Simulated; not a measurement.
# 2H-YCl2 monolayer in a perpendicular field

Aim: how the 2H-YCl2 monolayer screens a field along its normal, and what the field does to its bands. A positive field points along +c.

Main program and level: unnamed code; plane-wave DFT, PBE-D3(BJ), built-in PAW.

## (1) Starting point

The cell holds 3 atoms: 2 Cl and 1 Y. Its edges and angles: a = 3.745 Å, b = 3.745 Å, c = 38.398 Å, α = 90.0°, β = 90.0°, γ = 120.0°. Vacuum lies along c.

## (2) Relaxing the slab

The starting cell is a guess, so the in-plane lattice and the atoms are relaxed first, with the slab cut off from its images along the normal.

input.yaml

```yaml
crystal:
  lattice:
    - [3.74484, 0.0, 0.0]
    - [-1.87242, 3.2431265731, 0.0]
    - [0.0, 0.0, 38.3983326639]
  atoms:
    - { symbol: Cl, position: [0.3333333333, 0.6666666667, 0.4518425358] }
    - { symbol: "Y", position: [0.0, 0.0, 0.5], spin: 1.0 }
    - { symbol: Cl, position: [0.3333333333, 0.6666666667, 0.5481574642] }
  periodic: [true, true, false]
magnetization:
  spin_polarized: true
kpoints:
  mp_grid: { grid: [12, 12, 1] }
hamiltonian:
  xc: pbe
  dispersion: d3bj
scf:
  occupations: { method: fermi_dirac, width: 0.05 }
  convergence: { dr2_threshold: 1.0e-09 }
relax:
  f_tol: 0.004
  max_steps: 90
  cell: {}
output:
  write_potential: true
  write_density: true
  volumetric_format: npy
```

On the command line:

```console
dft run input.yaml --threads 2 --pin off --max-ram 3072MiB --backend cpu --events-out ev --progress --plain --runs-dir out
```

Numbers of over 12 decimals in the logs are rounded to 6 here.

The log of the run:

```text
Warning: relax.cell: scf.convergence.dr2_threshold = 1e-9 eV is looser than the 1.59876943614e-10 eV advised for a relaxation that steers and ends on the stress (1e-10 eV for each atom of the cell: 3, times the square of relax.cell.stress_2d_tol = 0.05 N/m over 13.7 Å (the atoms' height at the walk's start and 5 Å past either face), 3.650e-2 GPa, over a crystal's default 0.05). What an SCF threshold leaves in a stress goes as its square root, and in the free energy as the threshold itself, and one threshold admits the most on a small cell: [figures from the program's tests cut] Set scf.convergence.dr2_threshold to 1.59876943614e-10 eV or tighter. [rest of the remark cut]
Engine: dft, aarch64-unknown-linux-gnu
Pseudopotentials: kind: paw
Pseudopotential: Cl, paw, valence charge 7, recommended cutoff 420 eV (normal), Cl.paw
Pseudopotential: Y, paw, valence charge 11, recommended cutoff 420 eV (normal), Y.paw
Functional definition: PBE
  parameter kappa = 0.804
  parameter beta = 0.066725
  exchange = pbe_x(kappa = kappa, mu = beta*pi^2/3)
  correlation = pbe_c(beta = beta)
Crystal: 3 atoms, lattice volume = 466.347 Å³
Basis set: ecut = 420 eV, 9153 PW (Γ), exchange–correlation on 54×54×540 points (8 copies of the dense FFT grid, shifted against one another)
Bands: 17, of which v1, the nominal top of the filled ones, is band 13 counted from 1 (12 counted from 0)
Symmetry: 12 space group operations
Space group: P-6m2 (ITA 187), of the structure as read, at distance tolerance 7.8e-5 Å
Magnetic group: BNS 187.209 (UNI 1439), of the structure as read, at distance tolerance 7.8e-5 Å
k-points: 19 of 144 (time reversal used)
Non-local potential: Cl, projectors of the file, l = 0: 2, l = 1: 2, l = 2: 2
Non-local potential: Y, projectors of the file, l = 0: 3, l = 1: 2, l = 2: 2, l = 3: 1
PAW form: soft (Blöchl's): semilocal exchange-correlation on the pseudo side does not see the compensation charge
PAW one-centre angular grid: Cl, 110 points (default); XC on 64 Gauss nodes
PAW one-centre angular grid: Y, 590 points (default); XC on 64 Gauss nodes
Initial density: superposition of atomic densities (neutral atoms: chi_scale 0, normalization atom)
Starting moments: Σ|m| = 1 μB on 1 of 3 sites
Initial wavefunctions: pseudopotential atomic-orbital guess
Functional: x = pbe(κ = 0.804, μ = 0.219515), c = pbe(β = 0.066725)
SCF iter   1: F=—  HF=-6014.153035 eV  |F-HF|=—  |Δ(HF+E_count)|=         —  Δρ=6.26e-3 (↑6.26e-3 ↓5.33e-3)  dr2=7.81e-1  dr2_m=3.77e-2  M=0.893 μB ∫|m|=0.903 μB  β_m=0.30  ethr=3.10e-3  ⟨swp⟩=14.0  Hψ=5643  notcnv=0
Mixer restart at iter 1: flushing history
preconditioner: auto → LDOS  [metal: Δε(μ)=0.021 eV  Ē_g=7.543 eV  σ=0.050 eV  W_gap=0.10  n_scr=20 (ndim 8)  ℏωp=6.2 eV  f_vac=0.800  D(μ)=1.26/eV (n_scr^D=8)]
spin=Collinear: LDOS preconditioning applied to the charge; magnetization (m = ρ↑ − ρ↓) channel mixes plain (no charge-response kernel on spin).
SCF iter   2: F=—  HF=-6014.058825 eV  |F-HF|=—  |Δ(HF+E_count)|=   9.42e-2  Δρ=4.02e-3 (↑4.02e-3 ↓3.28e-3)  dr2=2.23e-1  dr2_m=2.20e-2  M=0.957 μB ∫|m|=0.966 μB  β_m=0.45  ethr=3.10e-3  ⟨swp⟩=2.9  Hψ=1322  notcnv=0
preconditioner: auto → Resta (q_TF=auto, 1.675 Å⁻¹)  ε∞=1.7  [insulator: Δε(μ)=0.148 eV  Ē_g=7.376 eV  σ=0.050 eV  W_gap=0.61  n_scr=20 (ndim 8)  ℏωp=6.2 eV  f_vac=0.802  D(μ)=0.62/eV (n_scr^D=6)  ε∞_Penn≈1.7  vacuum switching on, ρ_ref=3.9e-3 e/Å³]
spin=Collinear: Resta preconditioning applied to the charge; magnetization (m = ρ↑ − ρ↓) channel mixes plain (no charge-response kernel on spin).
SCF iter   3: F=—  HF=-6014.113867 eV  |F-HF|=—  |Δ(HF+E_count)|=         —  Δρ=1.54e-3 (↑1.54e-3 ↓1.45e-3)  dr2=1.45e-2  dr2_m=4.10e-3  M=0.996 μB ∫|m|=1.005 μB  β_m=0.45  ethr=8.91e-4  ⟨swp⟩=3.8  Hψ=1646  notcnv=0
SCF iter   4: F=—  HF=-6014.130030 eV  |F-HF|=—  |Δ(HF+E_count)|=   1.62e-2  Δρ=8.86e-4 (↑8.86e-4 ↓7.84e-4)  dr2=4.19e-3  dr2_m=1.42e-3  M=0.999 μB ∫|m|=1.008 μB  β_m=0.69  ethr=5.79e-5  ⟨swp⟩=2.6  Hψ=1394  notcnv=0
SCF iter   5: F=—  HF=-6014.137566 eV  |F-HF|=—  |Δ(HF+E_count)|=   7.54e-3  Δρ=1.57e-4 (↑1.35e-4 ↓1.57e-4)  dr2=7.48e-4  dr2_m=1.17e-5  M=1.000 μB ∫|m|=1.009 μB  β_m=0.60  ethr=1.68e-5  ⟨swp⟩=3.0  Hψ=1531  notcnv=0
SCF iter   6: F=—  HF=-6014.137467 eV  |F-HF|=—  |Δ(HF+E_count)|=   9.90e-5  Δρ=5.01e-5 (↑5.01e-5 ↓3.83e-5)  dr2=3.80e-5  dr2_m=1.42e-6  M=1.000 μB ∫|m|=1.009 μB  β_m=0.63  ethr=2.99e-6  ⟨swp⟩=2.6  Hψ=1110  notcnv=0
SCF iter   7: F=—  HF=-6014.137472 eV  |F-HF|=—  |Δ(HF+E_count)|=   4.91e-6  Δρ=1.74e-5 (↑1.58e-5 ↓1.74e-5)  dr2=2.34e-6  dr2_m=3.72e-7  M=1.000 μB ∫|m|=1.009 μB  β_m=0.72  ethr=1.52e-7  ⟨swp⟩=3.6  Hψ=1387  notcnv=0
SCF iter   8: F=—  HF=-6014.137474 eV  |F-HF|=—  |Δ(HF+E_count)|=   2.05e-6  Δρ=4.14e-6 (↑4.14e-6 ↓3.31e-6)  dr2=1.11e-7  dr2_m=3.37e-8  M=1.000 μB ∫|m|=1.008 μB  β_m=0.86  ethr=9.35e-9  ⟨swp⟩=3.2  Hψ=1335  notcnv=0
SCF iter   9: F=—  HF=-6014.137474 eV  |F-HF|=—  |Δ(HF+E_count)|=   1.24e-7  Δρ=7.41e-7 (↑7.41e-7 ↓5.86e-7)  dr2=2.99e-9  dr2_m=1.37e-9  M=1.000 μB ∫|m|=1.008 μB  β_m=0.91  ethr=4.45e-10  ⟨swp⟩=3.1  Hψ=1353  notcnv=0
SCF iter  10: F=-6014.137474 eV  HF=-6014.137474 eV  |F-HF|=2.50e-10  |Δ(HF+E_count)|=   6.67e-9  Δρ=9.87e-8 (↑9.87e-8 ↓8.07e-8)  dr2=2.27e-11  dr2_m=2.78e-11  M=1.000 μB ∫|m|=1.008 μB  ethr=4.00e-12  ⟨swp⟩=8.0  Hψ=5175  notcnv=0
SCF 1 converged in 10 iterations: F = -6014.137474 eV  dr2 = 2.27e-11
  greatest PAW one-centre occupation: 0.993 electrons in one spin orbital (limit 2), on the Y atom at site 1 (counted from 0), in its partial waves of l = 0
relax step   1: F+E_penalty+E_count = -6014.13747447 eV  Δ(F+E_penalty+E_count) = +0.000e0 eV  max|allowed force component| = 8.739e-1 eV/Å  Δτ_max = 0.0000 Å  P = -2.172 N/m  Ω = 466.347 Å³  fix = [c, alpha, beta]  reactions: c -0.000 N/m  (10 SCF iters, accepted)
Crystal: 3 atoms, lattice volume = 464.361 Å³
Basis set: ecut = 420 eV, 9117 PW (Γ), exchange–correlation on 54×54×540 points (8 copies of the dense FFT grid, shifted against one another)
Initial density: handed on by an earlier stage of this run
Starting moments: Σ|m| = 1 μB on 1 of 3 sites; this step starts from the density that it was given
Initial wavefunctions: those handed on with the density
iter 1 solved again at ethr=8.63e-4 eV; its pass at ethr=3.10e-3 eV (dr2=2.16e-1 eV) is discarded
SCF iter   1: F=—  HF=-6014.289905 eV  |F-HF|=—  |Δ(HF+E_count)|=         —  Δρ=2.03e-3 (↑2.00e-3 ↓2.03e-3)  dr2=2.33e-1  dr2_m=5.82e-4  M=0.988 μB ∫|m|=1.002 μB  β_m=0.30  ethr=8.63e-4  ⟨swp⟩=1.7  Hψ=5484  notcnv=0
[...]
SCF iter   7: F=—  HF=-6014.273319 eV  |F-HF|=—  |Δ(HF+E_count)|=   2.87e-8  Δρ=6.46e-7 (↑6.05e-7 ↓6.46e-7)  dr2=2.25e-9  dr2_m=9.88e-10  M=0.998 μB ∫|m|=1.012 μB  β_m=0.79  ethr=7.72e-11  ⟨swp⟩=3.2  Hψ=1426  notcnv=0
SCF iter   8: F=—  HF=-6014.273319 eV  |F-HF|=—  |Δ(HF+E_count)|=   4.07e-9  Δρ=1.33e-7 (↑1.33e-7 ↓9.28e-8)  dr2=5.96e-11  dr2_m=3.57e-11  M=0.998 μB ∫|m|=1.012 μB  β_m=0.89  ethr=9.00e-12  ⟨swp⟩=3.1  Hψ=1382  notcnv=0
SCF iter   9: F=-6014.273319 eV  HF=-6014.273319 eV  |F-HF|=1.46e-11  |Δ(HF+E_count)|=  2.18e-10  Δρ=1.93e-8 (↑1.93e-8 ↓1.31e-8)  dr2=1.92e-12  dr2_m=6.98e-13  M=0.998 μB ∫|m|=1.012 μB  ethr=1.00e-12  ⟨swp⟩=6.7  Hψ=4411  notcnv=0
SCF 3 converged in 9 iterations: F = -6014.273319 eV  dr2 = 1.92e-12
relax step   3: F+E_penalty+E_count = -6014.27331905 eV  Δ(F+E_penalty+E_count) = -2.929e-2 eV  max|allowed force component| = 4.969e-2 eV/Å  Δτ_max = 0.0721 Å  P = -0.475 N/m  Ω = 458.952 Å³  energy of the carried Pulay correction = +1.955e-5 eV  fix = [c, alpha, beta]  reactions: c -0.000 N/m  (9 SCF iters, accepted)
[...]
relax step   4: F+E_penalty+E_count = -6014.27517084 eV  Δ(F+E_penalty+E_count) = -1.852e-3 eV  max|allowed force component| = 1.293e-2 eV/Å  Δτ_max = 0.0004 Å  P = -0.172 N/m  Ω = 455.511 Å³  energy of the carried Pulay correction = +2.876e-5 eV  fix = [c, alpha, beta]  reactions: c -0.000 N/m  (7 SCF iters, accepted)
[...]
relax step   5: F+E_penalty+E_count = -6014.27545559 eV  Δ(F+E_penalty+E_count) = -2.848e-4 eV  max|allowed force component| = 7.801e-4 eV/Å  Δτ_max = 0.0010 Å  P = +0.004 N/m  Ω = 453.388 Å³  energy of the carried Pulay correction = +3.447e-5 eV  fix = [c, alpha, beta]  reactions: c +0.000 N/m  (7 SCF iters, accepted)
Basis set: ecut = 420 eV, 8889 PW (Γ), exchange–correlation on 50×50×540 points (8 copies of the dense FFT grid, shifted against one another)
Initial wavefunctions: pseudopotential atomic-orbital guess (no wavefunctions were taken with the density)
iter 1 solved again at ethr=7.18e-8 eV; its pass at ethr=3.10e-3 eV (dr2=1.79e-5 eV) is discarded
SCF iter   1: F=—  HF=-6014.275398 eV  |F-HF|=—  |Δ(HF+E_count)|=         —  Δρ=1.92e-6 (↑1.83e-6 ↓1.92e-6)  dr2=6.36e-9  dr2_m=2.04e-9  M=0.998 μB ∫|m|=1.012 μB  β_m=0.65  ethr=7.18e-8  ⟨swp⟩=6.8  Hψ=8832  notcnv=0
preconditioner: auto → Resta (q_TF=auto, 1.683 Å⁻¹)  ε∞=1.7  [insulator: Δε(μ)=0.403 eV  Ē_g=7.701 eV  σ=0.050 eV  W_gap=0.96  n_scr=20 (ndim 8)  ℏωp=6.3 eV  f_vac=0.812  D(μ)=0.03/eV (n_scr^D=0)  ε∞_Penn≈1.7  vacuum switching on, ρ_ref=4.3e-3 e/Å³]
spin=Collinear: Resta preconditioning applied to the charge; magnetization (m = ρ↑ − ρ↓) channel mixes plain (no charge-response kernel on spin).
SCF iter   2: F=—  HF=-6014.275422 eV  |F-HF|=—  |Δ(HF+E_count)|=   2.37e-5  Δρ=7.11e-7 (↑6.78e-7 ↓7.11e-7)  dr2=2.00e-9  dr2_m=3.10e-10  M=0.998 μB ∫|m|=1.012 μB  β_m=0.59  ethr=2.54e-11  ⟨swp⟩=4.8  Hψ=2088  notcnv=0
SCF iter   3: F=—  HF=-6014.275422 eV  |F-HF|=—  |Δ(HF+E_count)|=   2.67e-9  Δρ=3.17e-7 (↑3.05e-7 ↓3.17e-7)  dr2=3.85e-10  dr2_m=6.41e-11  M=0.998 μB ∫|m|=1.012 μB  β_m=0.60  ethr=7.99e-12  ⟨swp⟩=2.7  Hψ=1116  notcnv=0
SCF iter   4: F=-6014.275422 eV  HF=-6014.275422 eV  |F-HF|=9.82e-11  |Δ(HF+E_count)|=   1.21e-9  Δρ=3.95e-8 (↑3.93e-8 ↓3.95e-8)  dr2=6.42e-11  dr2_m=1.35e-12  M=0.998 μB ∫|m|=1.012 μB  ethr=1.54e-12  ⟨swp⟩=10.6  Hψ=4977  notcnv=0
SCF 6 converged in 4 iterations: F = -6014.275422 eV  dr2 = 6.42e-11
relax step   6: F+E_penalty+E_count = -6014.27542196 eV  Δ(F+E_penalty+E_count) = +3.363e-5 eV  max|allowed force component| = 7.929e-4 eV/Å  Δτ_max = 0.0000 Å  P = +0.004 N/m  Ω = 453.388 Å³  fix = [c, alpha, beta]  reactions: c +0.000 N/m  stress off target by 3.71e-3 N/m on what of the cell is left free  SCF on the basis re-selected at this cell (its energy is not comparable with the rows above)  (4 SCF iters)
basis re-selected at this cell: Δ(F+E_penalty+E_count) = +3.363e-5 eV, ΔP = -0.000 N/m vs the last step (what re-selecting the basis moved, of the pressure what is left beyond the Pulay correction that the steps carried, after the strain that the cell walked since its last selection, with what the two solves' SCF thresholds leave and, on support functions, any second-order correction that the steps lacked; it is no measure of the basis error at this ecutwfc). The dense FFT grid was sized anew with the basis: this SCF ran on 25×25×270 points, the steps before it on 27×27×270, so part of this shift can come from that change (see relax.cell in the input reference). [rest of the remark cut]
WARN: The output density's exchange-correlation potential varies sharply where the density is thin. Do not read a vacuum level from v_tot or v_xc, or from such a field of the output density. On a cell that repeats whose density bears no net charge and no dipole along the vacuum's axis use v_es (v_loc + v_h of the components); under efield.dipole_correction with no amplitude use v_es + v_field, which holds any externa [...]
SCF converged after 4 iterations
Magnetization: 0.9984 μB (12.9992 up, 12.0008 down)
Absolute magnetization: 1.0117 μB (∫|ρ↑−ρ↓|, with the PAW one-centre terms)
Spin contamination: 0.0022 ħ² per cell (⟨S²⟩ above its minimum at these occupations)
Per-site moments (μB) at R_I (Å): [(0.029854, 1.131470), (0.338835, 1.131470), (0.029854, 1.131470)]
Free energy (F): -6014.275422 eV
Harris-Foulkes:  -6014.275422 eV  (|F-HF|=9.82e-11)
Internal energy: -6014.274951 eV  (E = F + TS)
E sigma→0 (E₀):  -6014.275186 eV
Entropy (-TS):   -0.000471 eV (-0.157 meV/atom)
Fermi energy:    -3.969931 eV
--- Per-component energies (eV) ---
  E_band       = -462.911285
  E_kinetic    = 629.849644
  E_local      = -39326.825072  (includes V_loc(G=0)·N_el)
  E_nonlocal   = 106.584626
  E_hartree    = 19309.796831
  E_xc         = -389.155341
  E_vxc        = -445.245165  (∫ρ·V_xc dr)
  E_paw        = -4143.922135  (= ΣΔE_a)
  E_vpaw       = -46.869791  (= ΣTr[D̂ρ^β])
  E_aug_tail   = 0.000183  (compensation charges beyond the density's cutoff)
  E_ewald      = 17799.943890
  E_disp       = -0.547578  (pairwise vdW)
  E_smearing   = -0.000471  (= −TS)
  E_closure    = 0.000000  (closes the sum)
  Σ components = -6014.275422   (vs F -6014.275422, Δ=0.00e0)
--- Forces (eV/Å), atoms counted from 1 ---
  atom   1  Cl    -0.00000000    -0.00000000    -0.00079290
  atom   2  Y      0.00000000    -0.00000000    -0.00000000
  atom   3  Cl    -0.00000000    -0.00000000     0.00079290
  max |Σ_I F_I| component: 2.29e-16 eV/Å
--- 2D stress c σ (N/m, compression-positive) ---
        0.003712      -0.000000      -0.000000
       -0.000000       0.003712      -0.000000
       -0.000000      -0.000000       0.000000
  P = ½ c Tr σ = 0.0037 N/m
--- Band table (eV; the first three rows and the last of 38) ---
  k-point 0 ↑: bands = [... 9 lower, -8.8471, -8.6119, -8.6119, -4.1449, -2.5971, -2.5971, -2.5836, -1.5440]
  k-point 1 ↑: bands = [... 9 lower, -8.8398, -8.6619, -8.6339, -4.1978, -2.6044, -2.5173, -2.3100, -1.6833]
  k-point 2 ↑: bands = [... 9 lower, -8.8231, -8.7926, -8.6951, -4.3887, -2.4975, -2.2697, -1.7959, -1.6200]
  k-point 18 ↓: bands = [... 9 lower, -9.6534, -9.2996, -8.9061, -2.8640, -1.2286, -0.7739, -0.3916, -0.0491]
  the weakly bound empty levels are not read free of the cell's end (no_gap_told)
--- Relaxed structure (5 steps of the walk, 5 accepted, 1 SCFs on fresh bases) ---
  F+E_penalty+E_count = -6014.27542196 eV   max|allowed force component| = 7.929e-4 eV/Å   (the final SCF, on the basis selected at the relaxed cell)
  cell:  # Å, volume = 453.3882 Å³
    - [3.692441, -2.908704177911769e-18, 0]
    - [-1.846221, 3.197748, 0]
    - [0, 0, 38.3983326639]
  atoms:
    - { symbol: Cl, position: [0.333333, 0.666667, 0.455050] }
    - { symbol: Y, position: [0, -2.8783559898885975e-17, 0.5] }
    - { symbol: Cl, position: [0.333333, 0.666667, 0.544950] }
```

Elapsed: 74 s, on 2 threads of Arm Neoverse V2, shared host; peak memory 0.78 GiB; 2.4 min of CPU time.

The steps of the relaxation:

| step | energy less that of the first step (eV) | largest force component (eV/Å) | volume (Å³) |
| --- | --- | --- | --- |
| 1 | 0.0000 | 0.8739 | 466.35 |
| 2 | -0.1066 | 0.4321 | 464.36 |
| 3 | -0.1358 | 0.0497 | 458.95 |
| 4 | -0.1377 | 0.0129 | 455.51 |
| 5 | -0.1380 | 0.0008 | 453.39 |
| 6* | -0.1379 | 0.0008 | 453.39 |

Relaxation steps marked * repeat the geometry before them on a plane-wave basis chosen anew for their cell, so energy and pressure can jump there.

Forces are held to the 12 operations that the run works with; a distortion that breaks them can't arise in this run.

| cell as run | before | after | change |
| --- | --- | --- | --- |
| a (Å) | 3.745 | 3.692 | -1.4 % |
| b (Å) | 3.745 | 3.692 | -1.4 % |

The atoms that moved most (Å, along periodic axes as changes of fractional coordinates times the final cell, across vacuum about the mean position):

| atom | dx | dy | dz | length |
| --- | --- | --- | --- | --- |
| Cl1 | 0.000 | 0.000 | 0.123 | 0.123 |
| Cl3 | 0.000 | 0.000 | -0.123 | 0.123 |

Final coordinates:

```xyz
3
Lattice="3.6924 0.0000 0.0000 -1.8462 3.1977 0.0000 0.0000 0.0000 38.3983" Properties=species:S:1:pos:R:3
Cl    0.0000    2.1318   17.4732
Y     0.0000    0.0000   19.1992
Cl    0.0000    2.1318   20.9252
```

Numbers from this step:

```yaml
energy_at_zero_smearing: -6014.2752 eV
total_moment: 0.9984 μB
site_moments: 0.02985, 0.3388, 0.02985 μB
```

Site moment by atom:

| atom | site moment (μB) |
| --- | --- |
| Cl1 | 0.030 |
| Y2 | 0.339 |
| Cl3 | 0.030 |

The lattice constant a goes from 3.745 to 3.692 Å.

[end of part 1 of 2]

[Logs are printed without paths, hosts, clocks, repeated set-up lines and the standing remarks that a program may print on its own settings, such as how far it seeks lower states.]

[Hosts, paths, dates, database ids (printed as entryN), source tags and the programs' standing remarks are cut or masked in the printed files.]

[Maps of the electrostatic potential energy from the program leave out the sawtooth potential of an applied field or a dipole correction, so their vacuum need not be flat; planar profiles and work functions include it.]
